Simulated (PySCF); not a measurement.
Gas-phase reaction: SnBr2 + Br2 → SnBr4

Method: PySCF energies plus ideal-gas RRHO corrections (1 bar). † marks an energy on the PBE0/def2-TZVP geometry and frequencies. All species are closed-shell singlets. Sn: scalar-relativistic def2 core potential, no spin-orbit coupling. Br: all electrons, no relativistic terms.

PBE0/def2-SVP† gives ΔH°(298 K) = -227 kJ.

### Question
What do BLYP/def2-TZVP†, PBE0/def2-QZVP†, HF/def2-TZVP† give?

### Answer
BLYP/def2-TZVP†: -160 kJ; PBE0/def2-QZVP†: -225 kJ; HF/def2-TZVP†: -244 kJ. For scale, ΔH°(298 K) is -227 kJ at this level, -238 kJ at ωB97M-V/def2-TZVP†, and runs from -280 to -42 kJ over the 17 levels computed.
